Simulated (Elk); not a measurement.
**Sensitivity of a calculation on CaS (F-43m, 2 atoms in the cell) to its settings**

```yaml
crystal:
  lattice:
    - [0.00000, 3.09877, 3.09877]
    - [3.09877, 0.00000, 3.09877]
    - [3.09877, 3.09877, 0.00000]
  atoms:
    - { symbol: S, position: [0.25000, 0.25000, 0.25000] }
    - { symbol: Ca, position: [0.00000, 0.00000, 0.00000] }
```

Base run A: Elk with PBE, all-electron FP-LAPW, Elk's shipped species files, LAPW+lo basis, self-consistent single point.

Its settings: xctype = 20; rgkmax = 8; stype = 1; swidth = 0.00999582 Ha; ngridk = 5 5 5; gmaxvr = 14 1/bohr; nxoapwlo = 1.

The starting cell was generated: these elements placed on a structure prototype, without a prior relaxation; it need not be a known phase or ordering of this composition. Values depend on the basis (sphere radii, cutoffs, local orbitals), which need not be converged. The run gives no clean gap (levels at the Fermi energy touch, overlap or are partly filled at this smearing), which alone does not show that the compound is a metal.

ΔE is the total energy (no entropy term) per atom less that of run A. Total energies depend on the potentials, the functional and any Hubbard or dispersion term, so they are compared only between runs that share all of them.

Run A gave: k-points 14; valence electrons 16.

Runs:
- B: lattice scaled by 0.97
- C: ngridk: 5 5 5 → 8 8 8
- D: symtype: default → 0
- E: 1 x 2 x 1 supercell, mesh divided and rounded up; ngridk: 5 5 5 → 5 3 5
- F: ngridk: 5 5 5 → 2 2 2
- G: nxoapwlo: 1 → default; lorbcnd: default → true
- H: mixsdb: default → 3
- I: broydpm: default → 0.2 0.15
- J: ngridk: 5 5 5 → default; autokpt: default → true; radkpt: default → 20 bohr

What does run G change against A?

The total energy goes up by 23.2 meV/atom.

```
run  ΔE (meV/atom)  k-points  valence electrons
---  -------------  --------  -----------------
A             0.00        14                 16
B             74.9        14                 16
C            -0.10        43                 16
D            -1.65       125                 16
E            -1.69        45                 32
F             88.1         3                 16
G             23.2        14                 16
H            -0.02        14                 16
I            -0.05        14                 16
J              6.2         5                 16
```
